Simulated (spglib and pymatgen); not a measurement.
```cif
data_Ce2Co12P7
_chemical_formula_sum 'Ce2 Co12 P7'
_space_group_name_H-M_alt 'P-6'
_space_group_IT_number 174
_space_group_name_Hall 'P -6'
_cell_length_a 9.01966
_cell_length_b 9.01966
_cell_length_c 3.63283
_cell_angle_alpha 90.000
_cell_angle_beta 90.000
_cell_angle_gamma 120.000
loop_
_atom_site_label
_atom_site_type_symbol
_atom_site_symmetry_multiplicity
_atom_site_Wyckoff_symbol
_atom_site_fract_x
_atom_site_fract_y
_atom_site_fract_z
_atom_site_occupancy
Ce1 Ce 1 e 0.66667 0.33333 0.00000 1
Ce2 Ce 1 b 0.00000 0.00000 0.50000 1
Co1 Co 3 j 0.27137 0.03903 0.00000 1
Co2 Co 3 j 0.06077 0.54743 0.00000 1
Co3 Co 3 k 0.38587 0.28493 0.50000 1
Co4 Co 3 k 0.20937 0.44393 0.50000 1
P1 P 3 j 0.22467 0.26293 0.00000 1
P2 P 3 k 0.43937 0.06323 0.50000 1
P3 P 1 c 0.33333 0.66667 0.00000 1
```

Which lines does a powder of this crystal give with Cu Kα1 radiation (λ = 1.54056 Å)?

Simulated powder pattern, Cu Kα1, λ = 1.54056 Å (kinematic, ideal powder, no thermal factors, no anomalous dispersion; the 30 strongest lines at most, above 1 %, up to 2θ = 90°):

| 2θ (°) | I/Imax (%) | hkl |
|---|---|---|
| 27.05 | 8.0 | (1 0 -1 1) |
| 30.25 | 9.5 | (1 2 -3 0)+(2 1 -3 0) |
| 33.67 | 4.1 | (2 0 -2 1) |
| 34.42 | 8.3 | (3 0 -3 0) |
| 39.29 | 100 | (1 2 -3 1)+(2 1 -3 1) |
| 39.95 | 8.0 | (2 2 -4 0) |
| 41.65 | 7.6 | (3 1 -4 0)+(1 3 -4 0) |
| 42.69 | 6.9 | (3 0 -3 1) |
| 46.46 | 8.9 | (4 0 -4 0) |
| 48.91 | 9.6 | (3 1 -4 1)+(1 3 -4 1) |
| 50.18 | 18 | (0002) |
| 50.91 | 4.7 | (2 3 -5 0)+(3 2 -5 0) |
| 53.73 | 16 | (4 1 -5 0)+(1 4 -5 0) |
| 57.28 | 9.4 | (2 3 -5 1)+(3 2 -5 1) |
| 59.72 | 2.7 | (1 2 -3 2)+(2 1 -3 2) |
| 61.65 | 2.6 | (3 3 -6 0) |
| 62.27 | 2.9 | (3 0 -3 2) |
| 64.92 | 4.8 | (5 0 -5 1) |
| 65.99 | 3.5 | (2 2 -4 2) |
| 67.20 | 3.5 | (3 1 -4 2)+(1 3 -4 2) |
| 68.56 | 8.3 | (2 4 -6 1)+(4 2 -6 1) |
| 70.78 | 4.7 | (4 0 -4 2) |
| 72.11 | 3.7 | (5 1 -6 1)+(1 5 -6 1) |
| 74.29 | 2.6 | (2 3 -5 2)+(3 2 -5 2) |
| 76.02 | 2.6 | (2 5 -7 0)+(5 2 -7 0) |
| 76.59 | 11 | (4 1 -5 2)+(1 4 -5 2) |
| 77.88 | 2.2 | (6 0 -6 1) |
| 79.02 | 3.2 | (4 3 -7 1)+(3 4 -7 1) |
| 85.77 | 4.5 | (1 6 -7 1)+(6 1 -7 1) |
| 86.87 | 9.3 | (1 2 -3 3)+(2 1 -3 3) |

Coordinates from mp-1191328 of the Materials Project (computed, not measured). (spglib and pymatgen; tolerance 0.01 Å.)
